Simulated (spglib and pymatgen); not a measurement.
# PrAgGe: a form to analyse

```cif
data_Ag2Ge2Pr2
_chemical_formula_sum 'Pr2 Ag2 Ge2'
_space_group_name_H-M_alt 'P63mc'
_space_group_IT_number 186
_space_group_name_Hall 'P 6c -2c'
_cell_length_a 4.53465
_cell_length_b 4.53465
_cell_length_c 7.81447
_cell_angle_alpha 90.000
_cell_angle_beta 90.000
_cell_angle_gamma 120.000
loop_
_atom_site_label
_atom_site_type_symbol
_atom_site_symmetry_multiplicity
_atom_site_Wyckoff_symbol
_atom_site_fract_x
_atom_site_fract_y
_atom_site_fract_z
_atom_site_occupancy
Pr1 Pr 2 a 0.00000 0.00000 0.01357 1
Ag1 Ag 2 b 0.66667 0.33333 0.28027 1
Ge1 Ge 2 b 0.33333 0.66667 0.22895 1
```

Problem. Which lines does a powder of this crystal give with Cu Kα radiation (λ = 1.54184 Å)?

Solution. Simulated powder pattern, Cu Kα, λ = 1.54184 Å (kinematic, ideal powder, no thermal factors, no anomalous dispersion; the 30 strongest lines at most, above 1 %, up to 2θ = 90°):

```
2θ (°)  I/Imax (%)         hkl
------  ----------  ----------
22.64          4.8  (1 0 -1 0)
22.76          1.3      (0002)
25.38          6.1  (1 0 -1 1)
32.32          100  (1 0 -1 2)
39.76           58  (1 1 -2 0)
41.60          6.1  (1 0 -1 3)
46.48          9.6      (0004)
47.76          1.0  (2 0 -2 1)
52.13           25  (2 0 -2 2)
52.30          2.1  (1 0 -1 4)
58.90          2.1  (2 0 -2 3)
62.78           23  (1 1 -2 4)
64.13          3.5  (1 0 -1 5)
67.50           23  (2 1 -3 2)
72.16          9.5  (3 0 -3 0)
73.42          2.1  (2 1 -3 3)
77.16          5.7  (1 0 -1 6)
78.17          2.0  (2 0 -2 5)
81.43          1.2  (2 1 -3 4)
85.69          6.1  (2 2 -4 0)
```

Structure: Materials Project mp-1206286, relaxed with DFT. (spglib and pymatgen; tolerance 0.01 Å.)
